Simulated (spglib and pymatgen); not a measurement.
**Ho₂Pt: a form to analyse**

```
Ho2Pt
1.0
    7.08069     0.00000     0.00000
    0.00000     4.73521     0.00000
    0.00000     0.00000     8.72288
Ho Pt
8 4
Direct
  0.85673   0.25000   0.91884
  0.14327   0.75000   0.08116
  0.64327   0.75000   0.41884
  0.35673   0.25000   0.58116
  0.99112   0.25000   0.33309
  0.00888   0.75000   0.66691
  0.50888   0.75000   0.83309
  0.49112   0.25000   0.16691
  0.25899   0.25000   0.90760
  0.74101   0.75000   0.09240
  0.24101   0.75000   0.40760
  0.75899   0.25000   0.59240
```

### Question
Compute the reciprocal basis b1, b2, b3 (a_i·b_j = 2π δ_ij).

### Answer
rows in 1/Å:
```
0.8874  0.0000  0.0000
0.0000  1.3269  0.0000
0.0000  0.0000  0.7203
```

Zone volume 0.8481 Å⁻³.

### Question
Reduce the Γ-centred 5×7×4 Monkhorst–Pack mesh by symmetry and time reversal: how many points are left?

### Answer
36 of 140.

The structure is the DFT-relaxed one (GGA, GGA+U or r2SCAN) of Materials Project entry mp-1102104. Analysis: spglib and pymatgen, 0.01 Å.
